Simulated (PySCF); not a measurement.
Gas-phase reaction: 2 MgH2 = 2 MgH + H2

Method: PySCF energies (xtb for GFN2) plus ideal-gas RRHO corrections (1 bar). † marks an energy on the PBE0/def2-TZVP geometry and frequencies; other levels use their own. MP2 and CCSD(T) freeze the core. 6-31G* has spherical d functions here. Open shells (unrestricted): MgH (multiplicity 2); the rest are closed-shell singlets. GFN2 has no spin-polarisation term. For Mg the outer core is correlated in a valence basis, which is rough. MgH2: computed as isolated molecules; such fragments, hydroxides, amides, oligomers or adducts are transient or little studied in the gas. MP2 isn't extrapolated to the basis-set limit; its ΔH°(298 K) is 136.7 kJ in def2-SVP and 136.7 kJ in def2-TZVPP. CCSD(T) isn't extrapolated to the basis-set limit; its ΔH°(298 K) is 145.8 kJ in def2-SVP and 149.2 kJ in def2-TZVPP. The harmonic model lacks anharmonicity and excited electronic states, which grow with temperature; levels with a mode under 35 cm⁻¹ are left out.

| level | ΔE electronic, kJ | ΔH°(298 K), kJ | ΔS°(298 K), J/K | ΔG°(600 K), kJ |
|---|---|---|---|---|
| CCSD(T)/def2-SVP† | 146 | 146 | 128 | 69 |
| GFN2-xTB | 400 | 399 | 121 | 327 |
| HF/6-31G* | 85 | 87 | 128 | 9 |
| MP2/def2-SVP† | 136 | 137 | 128 | 60 |
| PBE/def2-SVP | 145 | 144 | 130 | 66 |
| PBE/def2-TZVP† | 131 | 131 | 128 | 54 |
| PBE0/def2-QZVP† | 133 | 133 | 128 | 56 |
| PBE0/def2-SVP† | 146 | 146 | 128 | 69 |
| LDA/def2-TZVP† | 155 | 155 | 128 | 78 |
ΔH° is lowest at HF/6-31G* and highest at GFN2-xTB. No reference value is set beside these.
